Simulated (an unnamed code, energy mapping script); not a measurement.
# MnTlTe2: energy mapping under PBE+U (4 eV), part 2 of 3

Wanted: the magnetic order of MnTlTe2, its couplings and an estimate of its ordering temperature, by PBE+U (4 eV).

PBE with U = 4 eV on Mn d, ortho-atomic projectors; plane waves, U on orthogonalised atomic orbitals unless named otherwise, collinear spin, no spin–orbit coupling.

So far. Step 4 (Run 1 (parallel; cell A, 8 atoms)): The run ends ferromagnetic.

## Step 5: Run 2 (compensated +−; cell A, 8 atoms)

This order reverses 4 of the 6 neighbours at 4.22 Å and 4 of the 6 neighbours at 7.31 Å, counted for an average magnetic atom.

Contents of input.yaml:

```yaml
crystal:
  lattice:
    - [-4.22162509, 0.0, 0.0]
    - [0.0, 7.312069146, 0.0]
    - [2.110812545, -1.218678191, -7.961465255]
  atoms:
    - { symbol: Mn, position: [0.500793952, 0.50026465, 0.001587903], spin: 4.5 }
    - { symbol: Mn, position: [0.000793952, 0.000264651, 0.001587903], spin: -4.5 }
    - { symbol: Tl, position: [0.74988817, 0.91662939, 0.49977634] }
    - { symbol: Tl, position: [0.24988817, 0.41662939, 0.49977634] }
    - { symbol: Te, position: [0.40052363, 0.800174544, 0.801047261] }
    - { symbol: Te, position: [0.90052363, 0.300174544, 0.801047261] }
    - { symbol: Te, position: [0.098744248, 0.699581416, 0.197488496] }
    - { symbol: Te, position: [0.598744248, 0.199581416, 0.197488496] }
magnetization:
  spin_polarized: true
kpoints:
  mp_grid: { grid: [9, 5, 9] }
hamiltonian:
  xc: pbe
  hubbard:
    sites:
      - { species: Mn, l: d, u_eff: 4.0 }
      - { site: 0, l: d, u_eff: 4.0, starting_ns: [{ spin: up, occupation_matrix: mn1_major }, { spin: down, occupation_matrix: mn1_minor }] }
      - { site: 1, l: d, u_eff: 4.0, starting_ns: [{ spin: up, occupation_matrix: mn1_minor }, { spin: down, occupation_matrix: mn1_major }] }
    projectors: ortho-atomic
    occupation_matrices:
      mn1_major:
        matrix:
          - [0.997, 0.0, 0.0, 0.0, 0.0]
          - [0.0, 0.982, 0.0, 0.0, -0.012]
          - [0.0, 0.0, 0.982, -0.012, 0.0]
          - [0.0, 0.0, -0.012, 0.988, 0.0]
          - [0.0, -0.012, 0.0, 0.0, 0.988]
      mn1_minor:
        matrix:
          - [0.024, 0.0, 0.0, 0.0, 0.0]
          - [0.0, 0.109, 0.0, 0.0, 0.063]
          - [0.0, 0.0, 0.109, 0.063, 0.0]
          - [0.0, 0.0, 0.063, 0.071, 0.0]
          - [0.0, 0.063, 0.0, 0.0, 0.071]
scf:
  occupations: { method: fermi_dirac, width: 0.05 }
output:
  eigenvalues: true
  write_density: true
  write_potential: true
  elf: true
  volumetric_format: npy
```

Launch:

```
> dft run input.yaml --threads 4 --pin off --max-ram 8192MiB --backend cpu --events-out ev --progress --plain --runs-dir out
```

Numbers of over 12 decimals in the logs are rounded to 6 here.

The log of the run:

```text
[...]
Crystal: 8 atoms, lattice volume = 245.761 Å³
Basis set: ecut = 420 eV, 4757 PW (Γ)
Bands: 78, of which v1, the nominal top of the filled ones, is band 60 counted from 1 (59 counted from 0)
Symmetry: 2 space group operations
[...]
k-points: 115 of 405 (time reversal used)
[...]
Starting moments: Σ|m| = 9 μB on 2 of 8 sites
Starting magnetic order: antiferromagnet; a translation exchanges its spin sublattices: spin-degenerate at every k-point
[...]
WARN: the translation (0.5, 0.5, 0) carries every atom to within crystal.symmetry.tolerance of an atom of its element with the starting moment reversed, but both spin channels are solved: site 1 translated lies 1.00e-9 (fractional; 7.31e-9 Å) from site 0 (counted from 0 in this solve's list of atoms, which can differ from the deck's where the deck declares a space group, asks for a supercell or sets defects), and one [...]
[...]
SCF iter  15: F=-58605.069494 eV  HF=-58605.069494 eV  |F-HF|=2.66e-9  |Δ(HF+E_count)|=  3.57e-10  Δρ=6.35e-7 (↑6.35e-7 ↓6.18e-7)  dr2=5.10e-9  dr2_m=3.30e-10  M=0.000 μB ∫|m|=9.996 μB  ethr=5.62e-11  ⟨swp⟩=1.0  Hψ=48022  notcnv=0
SCF 1 converged in 15 iterations: F = -58605.069494 eV  dr2 = 5.10e-9
[...]
SCF converged after 15 iterations
[...]
Magnetization: 0.0000 μB (60.0000 up, 60.0000 down)
Absolute magnetization: 10.0031 μB (∫|ρ↑−ρ↓|, with the PAW one-centre terms)
[...]
Per-site moments (μB) at R_I (Å): [(4.456626, 1.193632), (-4.456625, 1.193632), (-0.00361488, 1.410592), (0.00361489, 1.410592), (0.039297, 1.201914), (-0.039297, 1.201914), (-0.064860, 1.193632), (0.064860, 1.193632)]
Free energy (F): -58605.069494 eV
[...]
Internal energy: -58605.025287 eV  (E = F + TS)
E sigma→0 (E₀):  -58605.047391 eV
Entropy (-TS):   -0.044207 eV (-5.526 meV/atom)
Fermi energy:    8.268124 eV
[...]
--- Specified on-site occupations, and those of the state reported ---
  electrons in the specified blocks: 10.6420 specified, 10.6457 found
[...]
--- Band table (eV; the first three rows and the last of 230) ---
  k-point 0 ↑: bands = [... 56 lower, 7.3117, 8.1885, 8.1919, 8.3665, 8.5667, 9.7995, 10.5845, 11.0490, ... 14 higher]
  k-point 1 ↑: bands = [... 56 lower, 7.6132, 8.1975, 8.2025, 8.3862, 8.4632, 9.9469, 10.5706, 11.0226, ... 14 higher]
  k-point 2 ↑: bands = [... 56 lower, 8.2139, 8.2253, 8.2364, 8.3059, 8.4336, 10.2153, 10.5314, 10.9132, ... 14 higher]
  k-point 114 ↓: bands = [... 56 lower, 6.8522, 7.2438, 7.3448, 7.8341, 8.3302, 10.0448, 10.1707, 10.5330, ... 14 higher]
Occupation matrices written to <dir>
```

Wall time 3.7 min (4 threads of Arm Neoverse V1, shared host); peak memory 3.4 GiB.

Spin moment in the sphere by atom:

| atom | spin moment in the sphere (μB) |
| --- | --- |
| Mn1 | 4.46 |
| Mn2 | -4.46 |
| Tl3 | 0.00 |
| Tl4 | 0.00 |
| Te5 | 0.04 |
| Te6 | -0.04 |
| Te7 | -0.06 |
| Te8 | 0.06 |

The run ends antiferromagnetic, 78.75 meV a magnetic atom above the parallel order of its cell (energies taken at zero occupation width, not the printed F).

Spin density in the ab plane at fractional z = 0.002, with atoms of Mn within 0.2 Å of it.

Ten even steps from '_' (-7.7 e/Å³) to '@' (7.7 e/Å³), each cell a mean:
```
..--======================::
--==========================
============================
============================
============================
============================
============================
==========++++++++++========
========++++++++++++++======
======++++++++++++++++======
======++++++**##**++++++====
======++++**%%@@##++++++====
======++++++##%%##++++++====
======++++++++++++++++++====
========++++++++++++++======
==========++++++++++========
============================
============================
============================
============================
============================
============================
::--======================--
__::====================--..
```
Columns run along a (4.2 Å), rows up along b (7.3 Å). Atoms in or near the plane, at fractional coordinates: Mn at (0.50, 0.50), Mn at (0.00, 0.00).

ELF in the ab plane at fractional z = 0.002, with atoms of Mn within 0.2 Å of it. It is the smooth field of the valence electrons, not physical close to the nuclei.

Ten even steps from '_' (0.13) to '@' (0.88), each cell a mean:
```
@@##--________________..++%%
**==..____..........____::++
..______..::::::::..________
________..::::::::....______
....______..::::::..______..
::::..____..::::..______..::
--::..______......______::::
----::..______________..::--
----::..______________..::--
::::..____..--==--____..::::
......____==##%%**::____....
________..**@@@@%%==________
________..++%%@@##--________
......____::==++==..____....
::::..______....______..::::
::::....______________..::::
::::..______......______..::
::..______..::::::..____..::
....______::::--::..______..
________..::------::..______
________..::------::..______
==::____..::::::::..____..--
%%**--____..........____==##
@@%%==________________..**@@
```
Columns run along a (4.2 Å), rows up along b (7.3 Å). Atoms in or near the plane, at fractional coordinates: Mn at (0.50, 0.50), Mn at (0.00, 0.00).

## Step 6: Parallel start in cell B (12 atoms)

The parallel order again, as the reference for this cell.

Contents of input.yaml:

```yaml
crystal:
  lattice:
    - [-4.22162509, 0.0, 0.0]
    - [-2.110812545, 1.218678191, 7.961465255]
    - [-2.110812545, 10.968103719, 0.0]
  atoms:
    - { symbol: Mn, position: [0.667372401, 0.998412097, 0.6668431], spin: 4.5 }
    - { symbol: Mn, position: [0.000705735, 0.998412097, 0.000176434], spin: 4.5 }
    - { symbol: Mn, position: [0.334039068, 0.998412097, 0.333509767], spin: 4.5 }
    - { symbol: Tl, position: [0.777678373, 0.50022366, 0.944419593] }
    - { symbol: Tl, position: [0.111011707, 0.50022366, 0.277752927] }
    - { symbol: Tl, position: [0.44434504, 0.50022366, 0.61108626] }
    - { symbol: Te, position: [0.467132116, 0.198952739, 0.866783029] }
    - { symbol: Te, position: [0.800465449, 0.198952739, 0.200116362] }
    - { symbol: Te, position: [0.133798783, 0.198952739, 0.533449696] }
    - { symbol: Te, position: [0.198883776, 0.802511504, 0.799720944] }
    - { symbol: Te, position: [0.532217109, 0.802511504, 0.133054277] }
    - { symbol: Te, position: [0.865550443, 0.802511504, 0.466387611] }
magnetization:
  spin_polarized: true
kpoints:
  mp_grid: { grid: [9, 9, 9] }
hamiltonian:
  xc: pbe
  hubbard:
    sites:
      - { species: Mn, l: d, u_eff: 4.0 }
      - { site: 0, l: d, u_eff: 4.0, starting_ns: [{ spin: up, occupation_matrix: mn1_major }, { spin: down, occupation_matrix: mn1_minor }] }
      - { site: 1, l: d, u_eff: 4.0, starting_ns: [{ spin: up, occupation_matrix: mn1_major }, { spin: down, occupation_matrix: mn1_minor }] }
      - { site: 2, l: d, u_eff: 4.0, starting_ns: [{ spin: up, occupation_matrix: mn1_major }, { spin: down, occupation_matrix: mn1_minor }] }
    projectors: ortho-atomic
    occupation_matrices:
      mn1_major:
        matrix:
          - [0.997, 0.0, 0.0, 0.0, 0.0]
          - [0.0, 0.982, 0.0, 0.0, -0.012]
          - [0.0, 0.0, 0.982, -0.012, 0.0]
          - [0.0, 0.0, -0.012, 0.988, 0.0]
          - [0.0, -0.012, 0.0, 0.0, 0.988]
      mn1_minor:
        matrix:
          - [0.024, 0.0, 0.0, 0.0, 0.0]
          - [0.0, 0.109, 0.0, 0.0, 0.063]
          - [0.0, 0.0, 0.109, 0.063, 0.0]
          - [0.0, 0.0, 0.063, 0.071, 0.0]
          - [0.0, 0.063, 0.0, 0.0, 0.071]
scf:
  occupations: { method: fermi_dirac, width: 0.05 }
output:
  eigenvalues: true
```

The log of the run:

```text
Engine: dft, aarch64-unknown-linux-gnu
Pseudopotentials: kind: paw
Pseudopotential: Mn, paw, valence charge 15, recommended cutoff 420 eV (normal), Mn.paw
Pseudopotential: Tl, paw, valence charge 13, recommended cutoff 420 eV (normal), Tl.paw
Pseudopotential: Te, paw, valence charge 16, recommended cutoff 420 eV (normal), Te.paw
Functional definition: PBE
  parameter kappa = 0.804
  parameter beta = 0.066725
  exchange = pbe_x(kappa = kappa, mu = beta*pi^2/3)
  correlation = pbe_c(beta = beta)
[...]
with nothing else changed it takes a maximum of at least 8.14 GiB, with nothing to spare, and 8.96 GiB leaves up to a tenth: --max-ram 8.96GiB where that set the maximum, else more of the term that did, and with no share typed, where 8.96 GiB is over 0.88 of the host's memory or its container's limit, a share of 0.88 or more that holds the maximum too (--max-ram-frac F), where one does; The budget is ten elevenths of [...]
```

Wall time 20 s (4 threads); peak memory 2.9 GiB.

The run ended with an error.

The program's message: “Error: memory limit exceeded: the `cold-start seed` phase needs 8.14 GiB against the run's memory maximum of 8.00 GiB; largest carriers: wavefunctions 5.15 GiB, hubbard atomic tables 2.44 GiB, unmodel …”

## Step 7: Order 4: parallel, cell C of 12 atoms

The parallel order again, as the reference for this cell.

input.yaml, the sections that differ from step 6:

```yaml
crystal:
  lattice:
    - [-6.332437635, -3.656034573, 0.0]
    - [-6.332437635, 3.656034573, 0.0]
    - [-2.110812545, -1.218678191, -7.961465255]
  atoms:
    - { symbol: Mn, position: [0.666137366, 0.666666667, 0.001587903], spin: 4.5 }
    - { symbol: Mn, position: [0.332804032, 0.333333333, 0.001587903], spin: 4.5 }
    - { symbol: Mn, position: [0.999470699, 0.0, 0.001587903], spin: 4.5 }
    - { symbol: Tl, position: [0.833407887, 0.666666667, 0.49977634] }
    - { symbol: Tl, position: [0.500074553, 0.333333333, 0.49977634] }
    - { symbol: Tl, position: [0.16674122, 0.0, 0.49977634] }
    - { symbol: Te, position: [0.06631758, 0.666666667, 0.801047261] }
    - { symbol: Te, position: [0.732984246, 0.333333333, 0.801047261] }
    - { symbol: Te, position: [0.399650913, 0.0, 0.801047261] }
    - { symbol: Te, position: [0.267503835, 0.666666667, 0.197488496] }
    - { symbol: Te, position: [0.934170501, 0.333333333, 0.197488496] }
    - { symbol: Te, position: [0.600837168, 0.0, 0.197488496] }
kpoints:
  mp_grid: { grid: [6, 6, 5] }
# magnetization, hamiltonian, scf, output: as in step 6
```

The log of the run:

```text
[...]
Crystal: 12 atoms, lattice volume = 368.641 Å³
Basis set: ecut = 420 eV, 7155 PW (Γ)
Bands: 117, of which v1, the nominal top of the filled ones, is band 90 counted from 1 (89 counted from 0)
Symmetry: 6 space group operations
[...]
k-points: 55 of 180 (time reversal used)
[...]
Starting moments: Σ|m| = 13.5 μB on 3 of 12 sites
[...]
k-point 0 ↑: bands = [... 86 lower, 5.7508, 6.2179, 6.2179, 6.6770, 7.2103, 7.4172, 7.4172, 8.0340, ... 23 higher]
  k-point 1 ↑: bands = [... 86 lower, 5.6098, 5.8349, 6.3349, 6.3349, 7.2867, 7.2867, 8.1449, 8.1525, ... 23 higher]
  k-point 2 ↑: bands = [... 86 lower, 5.7002, 5.7002, 6.2653, 6.2653, 7.3651, 7.3651, 8.0821, 8.0821, ... 23 higher]
  k-point 54 ↓: bands = [... 86 lower, 10.5046, 10.6736, 10.7511, 10.8642, 10.9615, 10.9951, 11.1590, 11.2237, ... 23 higher]
Occupation matrices written to <dir>
[key lines of the parts left out:]
SCF converged after 15 iterations
Magnetization: 12.4238 μB (96.2119 up, 83.7881 down)
Free energy (F): -87907.833295 eV
Fermi energy:    8.326059 eV
```

It took 4 min on 4 threads; peak memory 3.9 GiB.

The run ends ferromagnetic. For each magnetic atom its energy differs from the parallel run of the first cell by -0.68 meV, an error that one common reference would have brought in.

## Step 8: Run 5 (uncompensated ++−; cell C, 12 atoms)

This order reverses 4 of the 6 neighbours at 4.22 Å and 0 of the 6 neighbours at 7.31 Å, counted for an average magnetic atom.

Changes to input.yaml since step 7:

```diff
@@ -8,3 +8,3 @@
     - { symbol: Mn, position: [0.332804032, 0.333333333, 0.001587903], spin: 4.5 }
-    - { symbol: Mn, position: [0.999470699, 0.0, 0.001587903], spin: 4.5 }
+    - { symbol: Mn, position: [0.999470699, 0.0, 0.001587903], spin: -4.5 }
     - { symbol: Tl, position: [0.833407887, 0.666666667, 0.49977634] }
@@ -29,3 +29,3 @@
       - { site: 1, l: d, u_eff: 4.0, starting_ns: [{ spin: up, occupation_matrix: mn1_major }, { spin: down, occupation_matrix: mn1_minor }] }
-      - { site: 2, l: d, u_eff: 4.0, starting_ns: [{ spin: up, occupation_matrix: mn1_major }, { spin: down, occupation_matrix: mn1_minor }] }
+      - { site: 2, l: d, u_eff: 4.0, starting_ns: [{ spin: up, occupation_matrix: mn1_minor }, { spin: down, occupation_matrix: mn1_major }] }
     projectors: ortho-atomic
```

The log of the run:

```text
[...]
Crystal: 12 atoms, lattice volume = 368.641 Å³
Basis set: ecut = 420 eV, 7155 PW (Γ)
Bands: 117, of which v1, the nominal top of the filled ones, is band 90 counted from 1 (89 counted from 0)
Symmetry: 2 space group operations
[...]
k-points: 55 of 180 (time reversal used)
[...]
Starting moments: Σ|m| = 13.5 μB on 3 of 12 sites
[...]
k-point 0 ↑: bands = [... 86 lower, 7.1531, 7.1700, 7.5393, 7.9753, 8.2312, 8.2334, 8.4216, 8.5065, ... 23 higher]
  k-point 1 ↑: bands = [... 86 lower, 6.9527, 7.6932, 7.9285, 8.1305, 8.2601, 8.2612, 8.4578, 8.5027, ... 23 higher]
  k-point 2 ↑: bands = [... 86 lower, 7.1367, 7.5488, 7.9872, 8.3117, 8.3241, 8.3661, 8.4585, 9.0943, ... 23 higher]
  k-point 54 ↓: bands = [... 86 lower, 7.6991, 8.2885, 8.4588, 10.0480, 10.3458, 10.6400, 10.8242, 10.8647, ... 23 higher]
Occupation matrices written to <dir>
[key lines of the parts left out:]
SCF converged after 15 iterations
Magnetization: 3.9081 μB (91.9540 up, 88.0460 down)
Free energy (F): -87907.580491 eV
Fermi energy:    8.273981 eV
```

Run time: 3.7 min. Hardware: 4 threads; peak memory 3.9 GiB.

The run ends ferrimagnetic, 87.66 meV a magnetic atom above the parallel order of its cell (energies taken at zero occupation width, not the printed F).

## Step 9: Run 6 (parallel; cell D, 16 atoms)

A new cell needs its own zero of energy.

Contents of input.yaml:

```yaml
crystal:
  lattice:
    - [4.22162509, 0.0, 0.0]
    - [-2.110812545, 1.218678191, 7.961465255]
    - [0.0, -14.624138292, 0.0]
  atoms:
    - { symbol: Mn, position: [0.999206048, 0.998412097, 0.999867675], spin: 4.5 }
    - { symbol: Mn, position: [0.499206048, 0.998412097, 0.749867675], spin: 4.5 }
    - { symbol: Mn, position: [0.999206048, 0.998412097, 0.499867675], spin: 4.5 }
    - { symbol: Mn, position: [0.499206048, 0.998412097, 0.249867675], spin: 4.5 }
    - { symbol: Tl, position: [0.75011183, 0.50022366, 0.791685305] }
    - { symbol: Tl, position: [0.25011183, 0.50022366, 0.541685305] }
    - { symbol: Tl, position: [0.75011183, 0.50022366, 0.291685305] }
    - { symbol: Tl, position: [0.25011183, 0.50022366, 0.041685305] }
    - { symbol: Te, position: [0.09947637, 0.198952739, 0.849912728] }
    - { symbol: Te, position: [0.599476369, 0.198952739, 0.599912728] }
    - { symbol: Te, position: [0.09947637, 0.198952739, 0.349912728] }
    - { symbol: Te, position: [0.59947637, 0.198952739, 0.099912728] }
    - { symbol: Te, position: [0.401255752, 0.802511504, 0.900209292] }
    - { symbol: Te, position: [0.901255752, 0.802511504, 0.650209292] }
    - { symbol: Te, position: [0.401255752, 0.802511504, 0.400209292] }
    - { symbol: Te, position: [0.901255752, 0.802511504, 0.150209292] }
magnetization:
  spin_polarized: true
kpoints:
  mp_grid: { grid: [9, 9, 3] }
hamiltonian:
  xc: pbe
  hubbard:
    sites:
      - { species: Mn, l: d, u_eff: 4.0 }
      - { site: 0, l: d, u_eff: 4.0, starting_ns: [{ spin: up, occupation_matrix: mn1_major }, { spin: down, occupation_matrix: mn1_minor }] }
      - { site: 1, l: d, u_eff: 4.0, starting_ns: [{ spin: up, occupation_matrix: mn1_major }, { spin: down, occupation_matrix: mn1_minor }] }
      - { site: 2, l: d, u_eff: 4.0, starting_ns: [{ spin: up, occupation_matrix: mn1_major }, { spin: down, occupation_matrix: mn1_minor }] }
      - { site: 3, l: d, u_eff: 4.0, starting_ns: [{ spin: up, occupation_matrix: mn1_major }, { spin: down, occupation_matrix: mn1_minor }] }
    projectors: ortho-atomic
    occupation_matrices:
      mn1_major:
        matrix:
          - [0.997, 0.0, 0.0, 0.0, 0.0]
          - [0.0, 0.982, 0.0, 0.0, -0.012]
          - [0.0, 0.0, 0.982, -0.012, 0.0]
          - [0.0, 0.0, -0.012, 0.988, 0.0]
          - [0.0, -0.012, 0.0, 0.0, 0.988]
      mn1_minor:
        matrix:
          - [0.024, 0.0, 0.0, 0.0, 0.0]
          - [0.0, 0.109, 0.0, 0.0, 0.063]
          - [0.0, 0.0, 0.109, 0.063, 0.0]
          - [0.0, 0.0, 0.063, 0.071, 0.0]
          - [0.0, 0.063, 0.0, 0.0, 0.071]
scf:
  occupations: { method: fermi_dirac, width: 0.05 }
output:
  eigenvalues: true
```

The log of the run:

```text
[...]
Crystal: 16 atoms, lattice volume = 491.522 Å³
Basis set: ecut = 420 eV, 9555 PW (Γ)
Bands: 155, of which v1, the nominal top of the filled ones, is band 120 counted from 1 (119 counted from 0)
Symmetry: 8 space group operations
[...]
k-points: 70 of 243 (time reversal used)
[...]
Starting moments: Σ|m| = 18 μB on 4 of 16 sites
[...]
k-point 1 ↑: bands = [... 116 lower, 7.1344, 7.2221, 7.2638, 7.2838, 7.6949, 7.8033, 8.1203, 8.1316, ... 31 higher]
  k-point 2 ↑: bands = [... 116 lower, 6.8155, 7.3523, 7.3868, 7.4859, 7.6501, 7.7960, 8.0324, 8.2300, ... 31 higher]
  k-point 69 ↓: bands = [... 116 lower, 10.5020, 10.6469, 10.6485, 10.7908, 10.8736, 10.9604, 10.9944, 11.0120, ... 31 higher]
Occupation matrices written to <dir>
[key lines of the parts left out:]
SCF converged after 15 iterations
Magnetization: 16.5544 μB (128.2772 up, 111.7228 down)
Free energy (F): -117210.441780 eV
Fermi energy:    8.310218 eV
```

Elapsed: 11 min, on 4 threads; peak memory 6.9 GiB; 44 min of CPU time.

The run ends ferromagnetic. For each magnetic atom its energy differs from the parallel run of the first cell by 0.02 meV, an error that one common reference would have brought in.

(Part 2 of 3 ends here.)

[Logs and program files are shortened in this print: banners, set-up blocks, solver, clock and traceback lines can be left out without a mark of their own.]

[Logs are printed without paths, hosts, clocks, repeated set-up lines and the standing remarks that a program may print on its own settings, such as how far it seeks lower states.]

[Hosts, paths, dates, database ids (printed as entryN), source tags and the programs' standing remarks are cut or masked in the printed files.]

[Where a cell is said to come from a database of computed structures, the database is the Materials Project.]
